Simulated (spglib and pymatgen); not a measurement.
Ca2CuAg structure problem

An unreduced description of a crystal follows.

```
CELL_PARAMETERS angstrom
     -4.37308     2.11775     5.49565
     -4.37308     0.00000     0.00000
     -4.37308     0.00000    10.99130
ATOMIC_POSITIONS crystal
  Ag 0.05488 0.51474 0.82579
  Ca 0.05488 0.59205 0.24848
  Ca 0.05488 0.80811 0.53242
  Cu 0.05488 0.88318 0.95735
```

Problem. What is the symmetry of this crystal? Give space group, standard cell and sites.

Solution. Orthorhombic, point group mm2, Pearson symbol oS8; the primitive cell holds 4 atoms. Sites, in one of the equivalent choices of origin:

Space group Amm2 (No. 38); a = 4.3731 Å, b = 4.2355 Å, c = 10.9913 Å, α = β = γ = 90.00°

```tsv
atom	site	symmetry	x	y	z
Ca	2a	mm2	0.0000	0.0000	0.8586
Ca	2b	mm2	0.5000	0.5000	0.6425
Cu	2b	mm2	0.5000	0.5000	0.9337
Ag	2a	mm2	0.0000	0.0000	0.5652
```

Structure: Materials Project mp-1227346, relaxed with DFT. (spglib and pymatgen; tolerance 0.01 Å.)
